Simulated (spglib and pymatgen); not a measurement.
# Eu(MnP)2: a form to analyse

Space group P-3m1 (No. 164); a = b = 3.910 Å, c = 6.914 Å, α = β = 90.00°, γ = 120.00°

```json
[
 {"atom": "Eu", "site": "1a", "symmetry": "-3m.", "x": "0.0000", "y": "0.0000", "z": "0.0000"},
 {"atom": "Mn", "site": "2d", "symmetry": "3m.", "x": "0.3333", "y": "0.6667", "z": "0.3832"},
 {"atom": "P", "site": "2d", "symmetry": "3m.", "x": "0.6667", "y": "0.3333", "z": "0.2785"}
]
```

### Question
Which lines does a powder of this crystal give with Cu Kα radiation (λ = 1.54184 Å)?

### Answer
Simulated powder pattern, Cu Kα, λ = 1.54184 Å (kinematic, ideal powder, no thermal factors, no anomalous dispersion; the 30 strongest lines at most, above 1 %, up to 2θ = 90°):

```csv
2θ (°),d (Å),I/Imax (%),hkl
12.80,6.914,7.5,(0001)
25.77,3.457,6.2,(0002)
26.32,3.386,6.4,(1 0 -1 0)
29.37,3.041,100,(0 1 -1 1)+(1 0 -1 1)
37.17,2.419,49,(1 0 -1 2)+(0 1 -1 2)
39.09,2.305,12,(0003)
46.45,1.955,36,(1 1 -2 0)
47.74,1.905,17,(0 1 -1 3)+(1 0 -1 3)
48.39,1.881,2.4,(1 1 -2 1)
53.88,1.702,5.4,(1 1 -2 2)
54.18,1.693,1.1,(2 0 -2 0)
55.91,1.644,16,(2 0 -2 1)+(0 2 -2 1)
60.10,1.539,12,(1 0 -1 4)+(0 1 -1 4)
60.93,1.520,11,(0 2 -2 2)+(2 0 -2 2)
62.28,1.491,17,(1 1 -2 3)
67.77,1.383,1.5,(0005)
68.81,1.364,5.4,(2 0 -2 3)+(0 2 -2 3)
73.07,1.295,1.7,(1 1 -2 4)
74.06,1.280,4.1,(1 0 -1 5)+(0 1 -1 5)
75.56,1.258,13,(1 2 -3 1)+(2 1 -3 1)
79.20,1.209,5.1,(0 2 -2 4)+(2 0 -2 4)
79.93,1.200,10,(2 1 -3 2)+(1 2 -3 2)
86.14,1.129,4.5,(1 1 -2 5)
86.16,1.129,5.8,(3 0 -3 0)
87.11,1.119,5.8,(1 2 -3 3)+(2 1 -3 3)
89.93,1.091,5.5,(0 1 -1 6)+(1 0 -1 6)
```

Coordinates from mp-21474 of the Materials Project (computed, not measured). Worked out with spglib and pymatgen to 0.01 Å.
